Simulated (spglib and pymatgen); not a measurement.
DyInCu in P-62m

```cif
data_Cu3Dy3In3
_chemical_formula_sum 'Dy3 In3 Cu3'
_space_group_name_H-M_alt 'P-62m'
_space_group_IT_number 189
_space_group_name_Hall 'P -6 -2'
_cell_length_a 7.41937
_cell_length_b 7.41937
_cell_length_c 3.91612
_cell_angle_alpha 90.000
_cell_angle_beta 90.000
_cell_angle_gamma 120.000
loop_
_atom_site_label
_atom_site_type_symbol
_atom_site_symmetry_multiplicity
_atom_site_Wyckoff_symbol
_atom_site_fract_x
_atom_site_fract_y
_atom_site_fract_z
_atom_site_occupancy
Dy1 Dy 3 g 0.58947 0.58947 0.50000 1
In1 In 3 f 0.25364 0.25364 0.00000 1
Cu1 Cu 1 b 0.00000 0.00000 0.50000 1
Cu2 Cu 2 c 0.33333 0.66667 0.00000 1
```

Question: How many optical modes are there at Γ, of which symmetry, and which show in IR and Raman spectra?

Answer: Point group -6m2, 9 atoms in the primitive cell, 27 modes. Γ = 2A1' + 2A2' + 7E' + A1'' + 4A2'' + 2E''. Acoustic: E' + A2''. IR active: 6E' + 3A2''. Raman active: 2A1' + 6E' + 2E''. Silent: 2A2' + A1''. (Labels as in phonopy's character tables, standard setting.)

Coordinates from mp-1080594 of the Materials Project (computed, not measured). By spglib and pymatgen, symprec 0.01 Å.
